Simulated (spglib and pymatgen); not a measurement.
The cell below is in an arbitrary setting: basis, origin, orientation and order of atoms are not standard.

```
TbB4Os
1.0
    5.97116   -11.55208     3.57333
   -5.97116     0.00000    -3.57333
    5.97116    11.55208     0.00000
B Os Tb
16 4 4
Cartesian
 -2.96199   2.20356  -2.78005
  4.94388  -1.96686   0.79328
  5.09340   4.69396   0.79328
  3.60527  -0.89344   0.79328
  6.44133  -1.08208   0.79328
  1.95830  -6.66948   0.79328
  2.10782  -1.77821   0.79328
  7.10980   2.14164   0.79328
  4.42493  -3.63440   0.79328
  5.99475   0.71219   0.79328
 -0.43118   6.48823  -2.78005
  6.59085   3.80918   0.79328
  1.43935  -5.00194   0.79328
 -2.51541   3.99783  -2.78005
  2.55440  -3.57248   0.79328
  4.12422   0.77410   0.79328
  3.43389   9.04262  -0.99339
  6.41947  -6.12688   2.57994
 -0.85591  -0.35084  -0.99339
  2.12967   3.26658  -0.99339
  5.03829  -8.94108   2.57994
  2.05271   0.30474  -0.99339
  3.51086   6.08078  -0.99339
  0.52528  -3.16504  -0.99339
```

**Question.** Reduce this cell to its standard setting and name the space group.

**Answer.** Orthorhombic, point group mmm, Pearson symbol oP24; the primitive cell holds 24 atoms. Sites, in one of the equivalent choices of origin:

Space group Pbam (No. 55); a = 5.9712 Å, b = 11.5521 Å, c = 3.5733 Å, α = β = γ = 90.00°

| atom | site | symmetry | x | y | z |
|---|---|---|---|---|---|
| Tb | 4g | ..m | 0.1279 | 0.1502 | 0.0000 |
| B | 4h | ..m | 0.2881 | 0.3145 | 0.5000 |
| B | 4h | ..m | 0.3629 | 0.4699 | 0.5000 |
| B | 4h | ..m | 0.3879 | 0.0465 | 0.5000 |
| B | 4h | ..m | 0.4748 | 0.1908 | 0.5000 |
| Os | 4g | ..m | 0.1408 | 0.4066 | 0.0000 |

The structure is the DFT-relaxed one (GGA, GGA+U or r2SCAN) of Materials Project entry mp-1192125. Analysis: spglib and pymatgen, 0.01 Å.
